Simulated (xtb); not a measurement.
Harmonic IR lines of one isomer of C₂H₅B, unscaled. Method: GFN2-xTB (xtb 6.7.1).

wavenumber (cm⁻¹): 595 (w), 786 (m), 793 (m), 825 (m), 900 (w), 1357 (vw), 1378 (w), 1755 (vs), 2996 (w), 3002 (w), 3012 (w), 3079 (w)

Question: Name which structure gives these lines.
(A) `C=BC`
(B) `[H]/B=C/C`
(C) `BC=C`
(D) `B1CC1`

Answer: A, `C=BC`
